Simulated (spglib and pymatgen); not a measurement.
Space group P-6 (No. 174); a = 10.6844 Å, b = 10.6844 Å, c = 4.1829 Å, α = 90.00°, β = 90.00°, γ = 120.00°

```tsv
atom	site	symmetry	x	y	z
Ba	3k	m..	0.2197	0.2649	0.5000
Ba	3j	m..	0.4434	0.0763	0.0000
Ba	1c	-6..	0.3333	0.6667	0.0000
Cl	1f	-6..	0.6667	0.3333	0.5000
Cl	1a	-6..	0.0000	0.0000	0.0000
F	3k	m..	0.2837	0.0537	0.5000
F	3k	m..	0.1178	0.5686	0.5000
F	3j	m..	0.3957	0.2983	0.0000
F	3j	m..	0.1775	0.3896	0.0000
```

Q: Which lines does a powder of this crystal give with Cu Kα radiation (λ = 1.54184 Å)?

A: Simulated powder pattern, Cu Kα, λ = 1.54184 Å (kinematic, ideal powder, no thermal factors, no anomalous dispersion; the 30 strongest lines at most, above 1 %, up to 2θ = 90°):

| 2θ (°) | I/Imax (%) | hkl |
|---|---|---|
| 23.34 | 27 | (1 0 -1 1) |
| 25.47 | 100 | (1 2 -3 0)+(2 1 -3 0) |
| 27.07 | 53 | (1 1 -2 1) |
| 28.77 | 41 | (2 0 -2 1) |
| 28.95 | 12 | (3 0 -3 0) |
| 33.40 | 44 | (2 1 -3 1)+(1 2 -3 1) |
| 34.96 | 4.3 | (3 1 -4 0)+(1 3 -4 0) |
| 36.18 | 14 | (3 0 -3 1) |
| 38.93 | 5.9 | (4 0 -4 0) |
| 41.27 | 38 | (3 1 -4 1)+(1 3 -4 1) |
| 43.26 | 21 | (0002) |
| 44.77 | 21 | (4 0 -4 1) |
| 44.89 | 32 | (4 1 -5 0)+(1 4 -5 0) |
| 48.07 | 34 | (2 3 -5 1)+(3 2 -5 1) |
| 50.17 | 9.6 | (1 4 -5 1)+(4 1 -5 1) |
| 50.87 | 31 | (1 2 -3 2)+(2 1 -3 2) |
| 52.32 | 14 | (2 4 -6 0)+(4 2 -6 0) |
| 52.89 | 4.1 | (3 0 -3 2) |
| 64.11 | 21 | (4 1 -5 2)+(1 4 -5 2) |
| 64.39 | 6.7 | (6 0 -6 1) |
| 65.27 | 6.6 | (4 3 -7 1)+(3 4 -7 1) |
| 67.01 | 6.4 | (5 2 -7 1)+(2 5 -7 1) |
| 70.15 | 12 | (2 4 -6 2)+(4 2 -6 2) |
| 70.42 | 9.1 | (1 6 -7 1)+(6 1 -7 1) |
| 71.35 | 6.9 | (5 3 -8 0)+(7 0 -7 0) |
| 75.42 | 9.9 | (3 5 -8 1)+(5 3 -8 1) |
| 77.96 | 4.6 | (7 1 -8 0)+(1 7 -8 0) |
| 77.99 | 5.4 | (3 1 -4 3)+(1 3 -4 3) |
| 82.83 | 7.1 | (2 3 -5 3)+(3 2 -5 3) |
| 87.25 | 8.4 | (7 0 -7 2)+(5 3 -8 2) |

The structure is the DFT-relaxed one (GGA, GGA+U or r2SCAN) of Materials Project entry mp-23547. Analysis: spglib and pymatgen, 0.01 Å.
